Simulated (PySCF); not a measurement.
Gas-phase reaction: 6 O + C3H6 (propylene) = 3 HCOOH

Computed with PySCF (xtb for GFN2) and rigid-rotor harmonic-oscillator thermochemistry at 1 bar. The comparison is the NASA 1993 polynomial table, which mixes measured and estimated data. † marks an energy on the PBE0/def2-TZVP geometry and frequencies; other levels use their own. CCSD(T) freezes the core. 6-31G* has spherical d functions here. Open shells (unrestricted): O (multiplicity 3); the rest are closed-shell singlets. GFN2 has no spin-polarisation term. Spin-orbit splitting is ignored; it lowers the true energy and changes the entropy of O. CCSD(T) isn't extrapolated to the basis-set limit.

Levels: a) BLYP/def2-TZVP†; b) CCSD(T)/def2-SVP†; c) PBE0/def2-QZVP†; d) HF/6-31G*; e) GFN2-xTB.

Q: Order the levels by the distance of their ΔH°(298 K) from the table for this reaction, closest first.

A: c (+20 kJ), a (-79 kJ), b (+214 kJ), d (+1356 kJ), e (-2050 kJ)

The table gives -2650 kJ. The order holds for this reaction alone, and for the 1993 entries, some of which have been revised since.
